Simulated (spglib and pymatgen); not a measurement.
```cif
data_Br16S4W4
_chemical_formula_sum 'W4 S4 Br16'
_space_group_name_H-M_alt 'P21/c'
_space_group_IT_number 14
_space_group_name_Hall '-P 2ybc'
_cell_length_a 10.13122
_cell_length_b 6.18600
_cell_length_c 13.04685
_cell_angle_alpha 90.000
_cell_angle_beta 110.482
_cell_angle_gamma 90.000
loop_
_atom_site_label
_atom_site_type_symbol
_atom_site_symmetry_multiplicity
_atom_site_Wyckoff_symbol
_atom_site_fract_x
_atom_site_fract_y
_atom_site_fract_z
_atom_site_occupancy
W1 W 4 e 0.24028 0.07072 0.04204 1
S1 S 4 e 0.39135 0.27523 0.01965 1
Br1 Br 4 e 0.19882 0.23408 0.19880 1
Br2 Br 4 e 0.79695 0.19791 0.10412 1
Br3 Br 4 e 0.02071 0.25207 0.42386 1
Br4 Br 4 e 0.61680 0.29601 0.33081 1
```

Task: Decompose the zone-centre vibrations into irreducible representations and say which are IR or Raman active.

Result: Point group 2/m, 24 atoms in the primitive cell, 72 modes. Γ = 18Ag + 18Bg + 18Au + 18Bu. Acoustic: Au + 2Bu. IR active: 17Au + 16Bu. Raman active: 18Ag + 18Bg. Silent: none. (Labels as in phonopy's character tables, standard setting.)

Coordinates from mp-561582 of the Materials Project (computed, not measured). Worked out with spglib and pymatgen to 0.01 Å.
